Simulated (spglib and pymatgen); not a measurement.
## Pr2Sn2O7: one structure

A powder of Pr₂Sn₂O₇ is cubic.

Simulated powder pattern, Cu Kα, λ = 1.54184 Å (kinematic, ideal powder, no thermal factors, no anomalous dispersion; the 18 strongest lines at most, above 1 %, up to 2θ = 90°):

```tsv
2θ (°)	I/Imax (%)
28.99	100
33.60	33
36.72	2.2
48.25	47
57.28	43
60.08	10
70.62	6.8
78.08	17
80.52	14
```

Problem. Index the lines and give the lattice centring and cell parameters.

Solution. With 1/d² = (h² + k² + l²)/a², the values of sin²θ stand in the ratios 12 : 16 : 19 : 32 : 44 : 48 : 64 : 76 : 80. Centring F, a = b = c = 10.6696 Å, α = β = γ = 90.00°. Lines: 28.99° (222), 33.60° (400), 36.72° (331), 48.25° (440), 57.28° (622), 60.08° (444), 70.62° (800), 78.08° (662), 80.52° (840). The structure behind the pattern has space group Fd-3m, origin choice 1 (No. 227); the lines alone need not fix it.

The structure is the DFT-relaxed one (GGA, GGA+U or r2SCAN) of Materials Project entry mp-4394. (spglib and pymatgen; tolerance 0.01 Å.)
